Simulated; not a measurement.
A geometry optimisation was started from the structure below. Al2(mu-OH)2(Me)4 (intended: bonds 4 Al–C, 4 Al–O, 12 C–H, 2 H–O), reference geometry (rough xTB geometry); pre-relaxed with GFN2-xTB. The geometry shown is the pre-relaxed one.

```xyz
22

Al    -0.1030     1.0358    -0.9368
Al     0.1034    -1.0340     0.9370
O     -1.1400     0.1847     0.3287
H     -2.0457     0.3312     0.5887
C      0.3656     2.8770    -0.3404
H      1.1723     3.2882    -0.9524
H      0.6793     2.9828     0.7017
H     -0.4793     3.5556    -0.4824
C     -0.7091     0.5625    -2.7738
H      0.0380     0.8560    -3.5155
H     -1.6122     1.1185    -3.0377
H     -0.9291    -0.4935    -2.9534
O      1.1409    -0.1818    -0.3271
H      2.0467    -0.3264    -0.5881
C      0.7064    -0.5658     2.7762
H      1.6065    -1.1260     3.0412
H     -0.0443    -0.8589     3.5143
H      0.9296     0.4888     2.9596
C     -0.3630    -2.8748     0.3375
H      0.4850    -3.5511     0.4718
H     -0.6834    -2.9788    -0.7028
H     -1.1643    -3.2900     0.9538
```
Charge 0, spin multiplicity 1.

Calculation: B3LYP (VWN5)/def2-SVP, restricted.

After 5 energy evaluations the energy has fallen by 0.159 eV and the intended bonds are there. The end point (D2h): first-order saddle, 197i cm⁻¹. The lowest imaginary mode moves mainly H14, H4. The symmetry of the start probably held the run here.
Followed downhill from there, the structure relaxes by a further 0.019 eV and now the bonds are those of the previous point (now against before: another conformation, C–Al–O–H torsions 33/108° against 70°). The end point (C2h): minimum.

Final geometry:
Distances (Å): Al1–O3 1.888, Al1–C5 1.967, Al1–C9 1.967, Al1–O13 1.888, Al2–O3 1.888, Al2–O13 1.888, Al2–C15 1.967, Al2–C19 1.967, O3–H4 0.964, C5–H6 1.105, C5–H7 1.104, C5–H8 1.106, C9–H10 1.106, C9–H11 1.105, C9–H12 1.104, O13–H14 0.964, C15–H16 1.105, C15–H17 1.106, C15–H18 1.104, C19–H20 1.106, C19–H21 1.104, C19–H22 1.105; angles (°): O3–Al1–C5 110.0, O3–Al1–C9 113.6, O3–Al1–O13 80.2, C5–Al1–C9 121.9, C5–Al1–O13 113.6, C9–Al1–O13 110.0, O3–Al2–O13 80.2, O3–Al2–C15 110.0, O3–Al2–C19 113.6, O13–Al2–C15 113.6, O13–Al2–C19 110.0, C15–Al2–C19 121.9, Al1–O3–Al2 99.8, Al1–O3–H4 124.4, Al2–O3–H4 124.4, Al1–C5–H6 111.6, Al1–C5–H7 112.8, Al1–C5–H8 111.9, H6–C5–H7 107.0, H6–C5–H8 106.0, H7–C5–H8 107.2, Al1–C9–H10 111.9, Al1–C9–H11 111.6, Al1–C9–H12 112.8, H10–C9–H11 106.0, H10–C9–H12 107.2, H11–C9–H12 107.0, Al1–O13–Al2 99.8, Al1–O13–H14 124.4, Al2–O13–H14 124.4, Al2–C15–H16 111.6, Al2–C15–H17 111.9, Al2–C15–H18 112.8, H16–C15–H17 106.0, H16–C15–H18 107.0, H17–C15–H18 107.2, Al2–C19–H20 111.9, Al2–C19–H21 112.8, Al2–C19–H22 111.6, H20–C19–H21 107.2 (the first ones only).

Bonds are judged by distance (1.2 times the sum of covalent radii, 1.32 for bridging hydrogen, 1.5 where pieces are held stiffly; atoms across a flat four-ring of two O, N, S or halogen bridges, and doubly bridged s-block atoms, are not joined).
